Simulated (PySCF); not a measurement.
Gas-phase reaction: 4 Ga(CH3)3 ⇌ 2 Ga2H6 + 3 H2 + 3 C4H6 (butadiene)

Energies from PySCF, thermal terms from the rigid-rotor harmonic-oscillator model, ideal gas at 1 bar. † marks an energy on the PBE0/def2-TZVP geometry and frequencies; other levels use their own. 6-31G* has spherical d functions here. All species are closed-shell singlets. B3LYP is the form with VWN-RPA correlation. Ga: all electrons, no relativistic terms. Methyl groups turn as free rotors in Ga(CH3)3. Ga2H6: computed as isolated molecules; such fragments, hydroxides, amides, oligomers or adducts are transient or little studied in the gas. The harmonic model lacks anharmonicity and excited electronic states, which grow with temperature; levels with a mode under 35 cm⁻¹ are left out. Internal rotation in C4H6 (butadiene) is treated as a harmonic vibration of one conformer, which makes the entropy rough.

```tsv
level	ΔE electronic, kJ	ΔH°(298 K), kJ	ΔS°(298 K), J/K	ΔG°(1600 K), kJ
B3LYP/6-31G*	861	726	394	16
M06-2X/def2-TZVP†	922	800	390	110
PBE/def2-SVP	824	704	387	20
PBE/def2-TZVP†	846	725	390	35
PBE0/def2-SVP†	907	785	390	95
LDA/def2-TZVP†	920	798	390	108
```
ΔH° is lowest at PBE/def2-SVP and highest at M06-2X/def2-TZVP†. No reference value is set beside these.
